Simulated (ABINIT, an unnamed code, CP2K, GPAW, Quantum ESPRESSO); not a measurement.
# One structure in several programs: MgCd₅ (P1, 6 atoms in the cell)

Self-consistent single point.

```yaml
crystal:
  lattice:
    - [3.12352, 0.00000, 0.00000]
    - [-1.56176, 2.70505, 0.00000]
    - [0.00000, 0.00000, 15.18262]
  atoms:
    - { symbol: Mg, position: [0.97789, 0.96856, 0.99849] }
    - { symbol: Cd, position: [0.67434, 0.31662, 0.83049] }
    - { symbol: Cd, position: [0.67247, 0.33080, 0.16705] }
    - { symbol: Cd, position: [0.02384, 0.06043, 0.66709] }
    - { symbol: Cd, position: [0.97372, 0.98506, 0.33114] }
    - { symbol: Cd, position: [0.67774, 0.33853, 0.50574] }
```

All programs got the same cell, k-point mesh and kind of occupations (in the unnamed code's words: kpoints.mp_grid.grid = 6 6 1; scf.occupations.method = fermi_dirac; scf.occupations.width = 0.0037 Ry); potentials, basis and cutoffs are each program's usual ones.

| code | model | pressure (GPa) | largest force (eV/Å) | k-points | cutoff |
|---|---|---|---|---|---|
| CP2K | LDA (Pade form), GPW, DZVP-MOLOPT-SR-GTH basis, GTH-PADE potentials (GTH_POTENTIALS) | -1.87 | 0.276 | 36 | grid 1000 Ry |
| ABINIT | LDA (PW92), PAW (JTH v2.0 LDA PAW) | -3.30 | 0.234 | 20 | 20 Ha |
| Quantum ESPRESSO | LDA (PZ), GBRV 1.5 ultrasoft (LDA) pseudopotentials | -3.41 | 0.241 | 20 | 40 Ry |
| unnamed code | LDA (PW92), PAW files made with PBE | -3.19 | 0.234 | 20 | default |
| GPAW | LDA (Perdew-Wang 92), GPAW PAW datasets LDA (gpaw-data 1.0.1) | -3.59 | 0.229 | 20 | 800 eV |

Size of the force on each atom (eV/Å):

| code | Mg1 | Cd2 | Cd3 | Cd4 | Cd5 | Cd6 |
|---|---|---|---|---|---|---|
| CP2K | 0.103 | 0.148 | 0.156 | 0.103 | 0.273 | 0.276 |
| ABINIT | 0.045 | 0.122 | 0.130 | 0.088 | 0.234 | 0.223 |
| Quantum ESPRESSO | 0.046 | 0.138 | 0.146 | 0.091 | 0.241 | 0.233 |
| unnamed code | 0.045 | 0.124 | 0.132 | 0.089 | 0.234 | 0.225 |
| GPAW | 0.045 | 0.110 | 0.118 | 0.087 | 0.229 | 0.217 |

The spread over the programs that give each value: pressure within 1.72 GPa; largest force within 0.047 eV/Å.

The starting cell comes from a database of computed structures (which also holds hypothetical and non-ambient phases and stackings), without a prior relaxation at this level. Its atoms were displaced at random from the sites of space group no. 187. On the unnamed code's run: In the base run, with a pressure of about -3 GPa the cell is away from its equilibrium volume at this level. Without a gap this mesh is coarse (it stands for a supercell whose shortest vector is 15 Å).

Task: Why do the programs differ, and what cannot be compared?

Result: Differences of this kind can come from the potentials, where these differ, and from what each basis and cutoff leave unconverged. The valence holds different numbers of electrons (CP2K 70, ABINIT 70, Quantum ESPRESSO 70, the unnamed code 110, GPAW 70). The zero of total energies and Fermi levels follows the potentials and each program's conventions, so they are not compared here. CP2K uses small atom-centred bases, whose incompleteness enters pressures, forces and empty levels differently from a plane-wave cutoff. The unnamed code's pressure is given at a fixed set of plane waves, as the other plane-wave codes print theirs. The unnamed code's smearing width was typed in Ry to four decimals, so it matches the others to a few per cent. The same LDA comes in different parametrisations, which differ slightly. The programs reduce the same mesh by symmetry to different extents, which changes the work and not the result.

Left out of this page: Elk (not drawn, or without a comparable value).

Keys are those of the unnamed code.
